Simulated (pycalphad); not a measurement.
Effect of Cu content in Mg-Al-Cu

CALPHAD calculation (pycalphad, COST 507 light-alloy database (1999)), 1 atm. The database dates from 1999; later assessments differ in places, in temperatures and in the compounds included. Amounts are mole fractions of atoms.

```json
[
 {"alloy": "Mg-10.34Al-4.87Cu (at.%)", "liquidus (K)": "834", "first solid": "hcp", "solidus (K)": "751", "phases at 650 K": "hcp 0.81, LAVES_C36 0.12, QPHASE 0.06"},
 {"alloy": "Mg-10.34Al-9.74Cu (at.%)", "liquidus (K)": "800", "first solid": "LAVES_C15", "solidus (K)": "781", "phases at 650 K": "hcp 0.71, LAVES_C36 0.29"},
 {"alloy": "Mg-10.34Al-14.61Cu (at.%)", "liquidus (K)": "870", "first solid": "LAVES_C15", "solidus (K)": "801", "phases at 650 K": "hcp 0.63, LAVES_C15 0.37"},
 {"alloy": "Mg-10.34Al-19.48Cu (at.%)", "liquidus (K)": "931", "first solid": "LAVES_C15", "solidus (K)": "788", "phases at 650 K": "hcp 0.55, LAVES_C15 0.45"}
]
```

Database names, with the compositions (at.%) that they take in these runs: LAVES_C36: Cu 30-38 Al 29-37 Mg 33; QPHASE: Al 44 Mg 38 Cu 19; LAVES_C15: Cu 36-44 Mg 33 Al 23-30.
